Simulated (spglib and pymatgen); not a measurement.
Space group R-3m, hexagonal axes (No. 166); a = 4.199 Å, b = 4.199 Å, c = 32.886 Å, α = 90.00°, β = 90.00°, γ = 120.00°

```json
[
 {"atom": "Na", "site": "3b", "symmetry": "-3m", "x": "0.0000", "y": "0.0000", "z": "0.5000"},
 {"atom": "Zn", "site": "6c", "symmetry": "3m", "x": "0.0000", "y": "0.0000", "z": "0.0918"},
 {"atom": "Zn", "site": "6c", "symmetry": "3m", "x": "0.0000", "y": "0.0000", "z": "0.3007"},
 {"atom": "As", "site": "6c", "symmetry": "3m", "x": "0.0000", "y": "0.0000", "z": "0.2253"},
 {"atom": "As", "site": "3a", "symmetry": "-3m", "x": "0.0000", "y": "0.0000", "z": "0.0000"}
]
```

Task: Generate every atomic position in the conventional cell.

Result: 24 atoms, in fractional coordinates:

```csv
atom,x,y,z
Na,0.0000,0.0000,0.5000
Na,0.3333,0.6667,0.1667
Na,0.6667,0.3333,0.8333
Zn,0.0000,0.0000,0.0918
Zn,0.0000,0.0000,0.9082
Zn,0.3333,0.6667,0.5749
Zn,0.3333,0.6667,0.7585
Zn,0.6667,0.3333,0.2415
Zn,0.6667,0.3333,0.4251
Zn,0.0000,0.0000,0.3007
Zn,0.0000,0.0000,0.6993
Zn,0.3333,0.6667,0.3660
Zn,0.3333,0.6667,0.9674
Zn,0.6667,0.3333,0.0326
Zn,0.6667,0.3333,0.6340
As,0.0000,0.0000,0.2253
As,0.0000,0.0000,0.7747
As,0.3333,0.6667,0.4414
As,0.3333,0.6667,0.8920
As,0.6667,0.3333,0.1080
As,0.6667,0.3333,0.5586
As,0.0000,0.0000,0.0000
As,0.3333,0.6667,0.6667
As,0.6667,0.3333,0.3333
```

Coordinates from mp-1078703 of the Materials Project (computed, not measured). (spglib and pymatgen; tolerance 0.01 Å.)
